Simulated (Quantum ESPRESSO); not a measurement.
**Worked example: self-consistent single point of SnO (P4mm, 4 atoms in the cell) in Quantum ESPRESSO**

Level of theory: PBEsol, GBRV 1.5 ultrasoft (PBESOL) pseudopotentials (plane waves; Quantum ESPRESSO).

Input:

```fortran
&control
 calculation = 'scf',
 prefix = 'SnO',
 outdir = './out',
 pseudo_dir = './',
 tprnfor = .true.,
 tstress = .true.,
/
&system
 ibrav = 6,
 celldm(1) = 7.145054477,
 celldm(3) = 1.27368421053,
 nat = 4,
 ntyp = 2,
 ecutwfc = 40,
 ecutrho = 200,
 occupations = 'smearing',
 smearing = 'fermi-dirac',
 degauss = 0.00147,
/
&electrons
 conv_thr = 1.0e-11,
 mixing_beta = 0.4,
/
ATOMIC_SPECIES
Sn   118.7100  sn_pbesol_v1.4.uspp.F.UPF
O     15.9990  o_pbesol_v1.2.uspp.F.UPF
ATOMIC_POSITIONS crystal
Sn    0.500000000    0.000000000    0.772382000
Sn    0.000000000    0.500000000    0.238000000
O     0.500000000    0.500000000    0.000000000
O     0.000000000    0.000000000    0.000000000
K_POINTS automatic
5 5 3  0 0 0
```

Output, abridged:

```
     G-vector sticks info
     --------------------
     sticks:   dense  smooth     PW     G-vecs:    dense   smooth      PW
     Sum         805     657    193                22133    15885    2547

     bravais-lattice index     =            6
     lattice parameter (alat)  =       7.1451  a.u.
     unit-cell volume          =     464.5991 (a.u.)^3
     number of atoms/cell      =            4
     number of atomic types    =            2
     number of electrons       =        40.00
     number of Kohn-Sham states=           24
     kinetic-energy cutoff     =      40.0000  Ry
     charge density cutoff     =     200.0000  Ry
     scf convergence threshold =      1.0E-11
     mixing beta               =       0.4000
     number of iterations used =            8  plain     mixing
     Exchange-correlation= SLA  PW   PSX  PSC
                           (   1   4  10   8   0   0   0)

     crystal axes: (cart. coord. in units of alat)
               a(1) = (   1.000000   0.000000   0.000000 )
               a(2) = (   0.000000   1.000000   0.000000 )
               a(3) = (   0.000000   0.000000   1.273684 )

     reciprocal axes: (cart. coord. in units 2 pi/alat)
               b(1) = (  1.000000  0.000000  0.000000 )
               b(2) = (  0.000000  1.000000  0.000000 )
               b(3) = (  0.000000  0.000000  0.785124 )

     ./sn_pbesol_v1.4.uspp.F.UPF
     Pseudo is Ultrasoft + core correction, Zval = 14.0
     Using radial grid of  891 points,  6 beta functions with:
     Q(r) pseudized with  8 coefficients,  rinner =    1.350   1.350   1.350
                                                       1.350   1.350

     ./o_pbesol_v1.2.uspp.F.UPF
     Pseudo is Ultrasoft + core correction, Zval =  6.0
     Using radial grid of  737 points,  5 beta functions with:
     Q(r) pseudized with  8 coefficients,  rinner =    0.900   0.900   0.900
                                                       0.900   0.900

     atomic species   valence    mass     pseudopotential
     Sn               14.00   118.71000     Sn( 1.00)
     O                 6.00    15.99900     O ( 1.00)

      8 Sym. Ops. (no inversion) found ( 4 have fractional translation)

   Cartesian axes

     site n.     atom                  positions (alat units)
         1        Sn     tau(   1) = (   0.5000000   0.0000000   0.9837708  )
         2        Sn     tau(   2) = (   0.0000000   0.5000000   0.3031368  )
         3        O      tau(   3) = (   0.5000000   0.5000000   0.0000000  )
         4        O      tau(   4) = (   0.0000000   0.0000000   0.0000000  )

     number of k points=    12  Fermi-Dirac smearing, width (Ry)=  0.0015
                       cart. coord. in units 2pi/alat
        k(    1) = (   0.0000000   0.0000000   0.0000000), wk =   0.0266667
        k(    2) = (   0.0000000   0.0000000   0.2617080), wk =   0.0533333
        k(    3) = (   0.0000000   0.2000000   0.0000000), wk =   0.1066667
   [... 9 lines left out ...]

     Dense  grid:    22133 G-vectors     FFT dimensions: (  36,  36,  45)

     Smooth grid:    15885 G-vectors     FFT dimensions: (  30,  30,  40)

     Initial potential from superposition of free atoms

     starting charge      37.9999, renormalised to      40.0000

     Self-consistent Calculation

     iteration #  1     ecut=    40.00 Ry     beta= 0.40
     Davidson diagonalization with overlap
     ethr =  1.00E-02,  avg # of iterations =  3.7

     total energy              =    -382.22590766 Ry
     estimated scf accuracy    <       1.27964300 Ry

     iteration #  2     ecut=    40.00 Ry     beta= 0.40
     Davidson diagonalization with overlap
     ethr =  3.20E-03,  avg # of iterations =  2.0

     total energy              =    -382.31680418 Ry
     estimated scf accuracy    <       0.16821616 Ry

     iteration #  3     ecut=    40.00 Ry     beta= 0.40
     Davidson diagonalization with overlap
     ethr =  4.21E-04,  avg # of iterations =  2.4

     total energy              =    -382.35982073 Ry
     estimated scf accuracy    <       0.01917342 Ry

   [... 9 blocks of this kind left out ...]

     iteration # 13     ecut=    40.00 Ry     beta= 0.40
     Davidson diagonalization with overlap
     ethr =  6.60E-12,  avg # of iterations =  1.9

     total energy              =    -382.36534335 Ry
     estimated scf accuracy    <          1.4E-09 Ry

     iteration # 14     ecut=    40.00 Ry     beta= 0.40
     Davidson diagonalization with overlap
     ethr =  3.45E-12,  avg # of iterations =  2.6

     End of self-consistent calculation

          k = 0.0000 0.0000 0.0000 (  1987 PWs)   bands (ev):

   -11.9255 -11.3960 -11.3960 -11.3882 -11.3406 -11.3354 -11.2885 -11.2589
   -11.2452 -11.2452 -10.3534  -7.4104   2.2477   3.4996   3.4996   3.5098
     6.4788   6.7082   6.7082  10.1474  12.2015  14.2831  14.9941  14.9941

          k = 0.0000 0.0000 0.2617 (  1974 PWs)   bands (ev):

   -11.9135 -11.4005 -11.3755 -11.3755 -11.3329 -11.3290 -11.2961 -11.2685
   -11.2685 -11.2667 -10.3222  -7.4109   1.0199   3.5811   3.5811   5.8552
     6.4276   6.6971   6.6971   9.0050  11.5962  13.4518  13.4518  14.1118

   [... 10 blocks of this kind left out ...]

     the Fermi energy is    10.4135 ev

!    total energy              =    -382.36534335 Ry
     estimated scf accuracy    <          9.2E-12 Ry
     smearing contrib. (-TS)   =      -0.00000000 Ry
     internal energy E=F+TS    =    -382.36534335 Ry

     The total energy is F=E-TS. E is the sum of the following terms:
     one-electron contribution =    -151.15161018 Ry
     hartree contribution      =     104.55977562 Ry
     xc contribution           =     -99.70364154 Ry
     ewald contribution        =    -236.06986725 Ry

     convergence has been achieved in  14 iterations

     Forces acting on atoms (cartesian axes, Ry/au):

     atom    1 type  1   force =     0.00000000    0.00000000   -0.04048905
     atom    2 type  1   force =     0.00000000    0.00000000    0.02541745
     atom    3 type  2   force =     0.00000000    0.00000000    0.00753580
     atom    4 type  2   force =     0.00000000    0.00000000    0.00753580

     Total force =     0.048979     Total SCF correction =     0.000023

          total   stress  (Ry/bohr**3)                   (kbar)     P=       35.50
   0.00024714   0.00000000   0.00000000           36.36        0.00        0.00
   0.00000000   0.00024714   0.00000000            0.00       36.36        0.00
   0.00000000   0.00000000   0.00022962            0.00        0.00       33.78

   JOB DONE.
```

The run converged in 14 iterations.

The starting cell has typed, rounded lattice constants, without a prior relaxation at this level. Its lattice was rescaled by up to half a per cent. One atom was moved a little off its site on purpose. With a pressure of about 4 GPa the cell is away from its equilibrium volume at this level. Forces in this geometry exceed 1 eV/Å.
